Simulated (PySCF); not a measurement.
Cl2F2HMoN, SMILES [F][Mo]([F])([Cl])([Cl])=[NH], multiplicity 1.

The structure is a stationary point at B3LYP-D3(BJ)/def2-SVP. The multiplicity is an assumed one; other spin states were not compared. The def2 effective core potentials stand for the cores of Mo; spin–orbit coupling is left out.

Computed with TDA-CAM-B3LYP/def2-SVPD run with PySCF 2.14.0.

Vertical excitations.  State labels are in the subgroup C2v.

Problem. Give excitation energies, oscillator strengths and character. (An estimate is asked for; the answer gives what the named calculation found.)

Solution. 
```csv
state,symmetry,energy (eV),λ (nm),f,main pairs
S1,B1,3.03,409,0.000,HOMO→LUMO 99 %
S2,A2,3.59,345,0.000,HOMO−3→LUMO 100 %
S3,B2,3.65,340,0.039,"HOMO−2→LUMO 62 %, HOMO−5→LUMO 34 %"
S4,A1,3.73,332,0.003,HOMO−1→LUMO 88 %
S5,B1,3.90,318,0.013,HOMO−4→LUMO 98 %
S6,B2,3.98,312,0.028,"HOMO−5→LUMO 65 %, HOMO−2→LUMO 30 %"
S7,A2,4.68,265,0.000,"HOMO−5→LUMO+1 52 %, HOMO−2→LUMO+1 24 %, HOMO→LUMO+2 19 %"
S8,B1,4.79,259,0.000,HOMO−1→LUMO+1 99 %
S9,A1,4.82,257,0.013,HOMO→LUMO+1 75 %
S10,A2,4.89,253,0.000,"HOMO→LUMO+2 65 %, HOMO−2→LUMO+1 24 %"
T1,A1,2.91,426,0,HOMO−1→LUMO 99 %
T2,B1,2.93,424,0,HOMO→LUMO 98 %
T3,B2,3.16,392,0,HOMO−2→LUMO 95 %
T4,A2,3.50,355,0,HOMO−3→LUMO 99 %
```
Triplets are in the Tamm–Dancoff approximation.
